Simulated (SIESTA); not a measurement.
A self-consistent single point of NiSi2 (I4mm, 3 atoms in the cell) with SIESTA.

Level of theory: SIESTA with GGA PBE, numerical atomic orbitals DZP, PseudoDojo PBE standard norm-conserving potentials (rewritten from UPF to PSML).

```
CELL_PARAMETERS angstrom
      0.00000     2.69688     2.69688
      2.69688     0.00000     2.69688
      2.69688     2.69688     0.00000
ATOMIC_POSITIONS crystal
  Si 0.25000 0.25000 0.25000
  Si 0.75000 0.75000 0.75000
  Ni 0.00927 0.00927 0.99073
```

Reference input (self-consistent single point, DFT, GGA PBE, numerical atomic orbitals DZP, PseudoDojo PBE standard norm-conserving potentials (rewritten from UPF to PSML)): XC.functional = GGA; XC.authors = PBE; potentials = PseudoDojo PBE standard; PAO.BasisSize = DZP; PAO.EnergyShift = 0.01 Ry; MeshCutoff = 350 Ry; kgrid.MonkhorstPack = 5 5 5; OccupationFunction = MP; OccupationMPOrder = 0; ElectronicTemperature = 100 meV; MaxSCFIterations = 150; SCF.Mixer.Method = Pulay. This run's input differs from it in these lines:

```diff
@@ -29,5 +29,5 @@
 %block kgrid.MonkhorstPack
-    5   0   0  0.0
-    0   5   0  0.0
-    0   0   5  0.0
+    8   0   0  0.0
+    0   8   0  0.0
+    0   0   8  0.0
 %endblock kgrid.MonkhorstPack
```

Output, abridged:

```
        iscf     Eharris(eV)        E_KS(eV)     FreeEng(eV)     dDmax    Ef(eV) dHmax(eV)
   scf:    1    -4695.109923    -4766.379414    -4766.382037  1.575381 -2.098686 37.551165
   scf:    2    -4762.969895    -4790.301281    -4790.305398  0.479590 -4.244411 15.766624
   scf:    3    -4797.632913    -4795.337247    -4795.344963  0.112590 -3.844872  2.991060
   scf:    4    -4738.644280    -4777.026684    -4777.031698  0.301456 -2.414877 28.674781
   scf:    5    -4797.437492    -4795.611301    -4795.618882  0.276759 -3.753135  0.525498
   scf:    6    -4795.620644    -4795.617418    -4795.624776  0.002764 -3.737161  0.138339
   scf:    7    -4795.618193    -4795.617893    -4795.625199  0.001147 -3.733503  0.048795
   scf:    8    -4795.617990    -4795.617989    -4795.625247  0.000613 -3.730848  0.021215
   scf:    9    -4795.617826    -4795.617936    -4795.625230  0.000364 -3.733255  0.034485
   scf:   10    -4795.618008    -4795.617982    -4795.625256  0.000200 -3.731930  0.001936
mix: Pulay -- inversion failed, > SVD [rank/size] 3 / 7
   scf:   11    -4795.617984    -4795.617983    -4795.625256  0.000020 -3.731859  0.000204
SCF Convergence by DM+H criterion
max |DM_out - DM_in|         :     0.0000202864
max |H_out - H_in|      (eV) :     0.0002044597
SCF cycle converged after 11 iterations

Using DM_out to compute the final energy and forces

siesta: E_KS(eV) =            -4795.6180

siesta: E_KS - E_eggbox =     -4795.6180

siesta: Atomic forces (eV/Ang):
     1   -0.000404   -0.000404    0.266503
     2    0.000396    0.000396    0.267309
     3    0.000005    0.000005   -0.538305
   Tot   -0.000003   -0.000003   -0.004493
   Max    0.538305
   Res    0.219152    sqrt( Sum f_i^2 / 3N )
   Max    0.538305    constrained

Stress tensor Voigt[x,y,z,yz,xz,xy] (kbar):      -32.80      -32.80      -31.27       -0.34       -0.34       -0.34
(Free)E + p*V (eV/cell)    -4794.8347
Target enthalpy (eV/cell)    -4795.6253

   [... lines left out ...]
siesta: FreeEng =     -4795.625256
   [... lines left out ...]
siesta:    -0.020469   -0.000212   -0.000211
siesta:    -0.000212   -0.020469   -0.000211
siesta:    -0.000211   -0.000211   -0.019518

siesta: Cell volume =         39.229907 Ang**3

siesta: Pressure (static):
siesta:                Solid            Molecule  Units
siesta:           0.00021948          0.00008770  Ry/Bohr**3
siesta:           0.02015210          0.00805183  eV/Ang**3
siesta:          32.28721750         12.90044929  kBar
```

The run converged in 11 iterations. Against the reference run the free energy drops by 13.6 meV/atom, the pressure goes from 4.27 to 3.23 GPa and the largest force goes from 0.551 to 0.538 eV/Å.

The starting cell has typed, rounded lattice constants, without a prior relaxation at this level. Its lattice was rescaled by up to half a per cent. One atom was moved a little off its site on purpose. Spin polarisation is off. Values carry the incompleteness of an atom-centred basis. With a pressure of about 3 GPa the cell is away from its equilibrium volume at this level.

Cost on one core of a shared machine: roughly 30 s.
